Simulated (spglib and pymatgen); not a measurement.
# La$_{3}$AlNiS$_{7}$: one structure

A powder of La$_{3}$AlNiS$_{7}$ is hexagonal.

Simulated powder pattern, Ag Kα, λ = 0.560885 Å (kinematic, ideal powder, no thermal factors, no anomalous dispersion; the 18 strongest lines at most, above 1 %, up to 2θ = 30°):

```json
[
 {"2θ (°)": "3.62", "I/Imax (%)": "29"},
 {"2θ (°)": "6.55", "I/Imax (%)": "39"},
 {"2θ (°)": "8.31", "I/Imax (%)": "48"},
 {"2θ (°)": "9.07", "I/Imax (%)": "100"},
 {"2θ (°)": "9.58", "I/Imax (%)": "46"},
 {"2θ (°)": "10.92", "I/Imax (%)": "19"},
 {"2θ (°)": "12.16", "I/Imax (%)": "38"},
 {"2θ (°)": "12.55", "I/Imax (%)": "33"},
 {"2θ (°)": "12.60", "I/Imax (%)": "33"},
 {"2θ (°)": "13.07", "I/Imax (%)": "44"},
 {"2θ (°)": "13.11", "I/Imax (%)": "51"},
 {"2θ (°)": "14.17", "I/Imax (%)": "71"},
 {"2θ (°)": "14.54", "I/Imax (%)": "42"},
 {"2θ (°)": "17.06", "I/Imax (%)": "28"},
 {"2θ (°)": "17.51", "I/Imax (%)": "34"},
 {"2θ (°)": "17.96", "I/Imax (%)": "19"},
 {"2θ (°)": "21.03", "I/Imax (%)": "24"},
 {"2θ (°)": "24.52", "I/Imax (%)": "17"}
]
```

Problem. Index the lines and give the lattice centring and cell parameters.

Solution. Centring P, a = b = 10.2614 Å, c = 5.8949 Å, α = β = 90.00°, γ = 120.00°. Lines: 3.62° (1 0 -1 0), 6.55° (1 0 -1 1), 8.31° (1 1 -2 1), 9.07° (2 0 -2 1), 9.58° (1 2 -3 0)+(2 1 -3 0), 10.92° (0002), 12.16° (3 0 -3 1), 12.55° (2 2 -4 0), 12.60° (1 1 -2 2), 13.07° (1 3 -4 0)+(3 1 -4 0), 13.11° (2 0 -2 2), 14.17° (3 1 -4 1)+(1 3 -4 1), 14.54° (1 2 -3 2)+(2 1 -3 2), 17.06° (3 1 -4 2)+(1 3 -4 2), 17.51° (1 4 -5 1)+(4 1 -5 1), 17.96° (2 0 -2 3), 21.03° (3 1 -4 3)+(1 3 -4 3), 24.52° (1 6 -7 1)+(6 1 -7 1). The structure behind the pattern has space group P6₃ (No. 173); the lines alone need not fix it.

Coordinates from mp-1191776 of the Materials Project (computed, not measured). (spglib and pymatgen; tolerance 0.01 Å.)
